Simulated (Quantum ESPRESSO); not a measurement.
**Quadrupole interaction in Sr$_{2}$LuNbO$_{6}$**

```xyz
10
Lattice="0.0000 4.1657 4.1657 4.1657 0.0000 4.1657 4.1657 4.1657 0.0000" Properties=species:S:1:pos:R:3 pbc="T T T"
Sr     2.0828     2.0828     2.0828
Sr     6.2485     6.2485     6.2485
Lu     4.1657     4.1657     4.1657
Nb     0.0000     0.0000     0.0000
O      2.0074     4.1657     4.1657
O      6.3240     4.1657     4.1657
O      4.1657     2.0074     4.1657
O      4.1657     6.3240     4.1657
O      4.1657     4.1657     2.0074
O      4.1657     4.1657     6.3240
```
The geometry is a computed Materials Project entry, not a measured one. It is Sr2LuNbO6 in Fm-3m; whether this form has been observed was not checked. Stability against distortions was not tested. Forces on the atoms reach 1.19 eV/Å at this level. The run has no spin polarisation.

Computed: field gradients by the PAW reconstruction of the field gradient on a scalar-relativistic PBE ground state (a modified build of Quantum ESPRESSO, JTH datasets), 22.5 Ha, k-mesh 5×5×5 through Γ.

| site | site symmetry | Vzz (a.u.) | η_Q | ∣C_Q∣ (MHz) |
|---|---|---|---|---|
| Sr (atoms 1, 2) | -43m | 0 | – | 0 (⁸⁷Sr) |
| Lu (atom 3) | m-3m | 0 | – | 0 (¹⁷⁵Lu) |
| Nb (atom 4) | m-3m | 0 | – | 0 (⁹³Nb) |
| O (atoms 5, 6, 7, 8, 9, 10) | 4mm | -0.150 | 0.00 | 0.91 (¹⁷O) |

Quadrupole moments taken as inputs (sizes, barn, from the tables of PySCF and pymatgen): ⁸⁷Sr 0.305, ¹⁷⁵Lu 3.49, ⁹³Nb 0.32, ¹⁷O 0.0256.

Convention: |Vzz| is the largest principal value, η_Q = (Vxx − Vyy)/Vzz, |C_Q| = |eQVzz/h|. Cores are frozen. Against all-electron runs on small test molecules, this scheme's |Vzz| missed by −2 to +6 % on O.
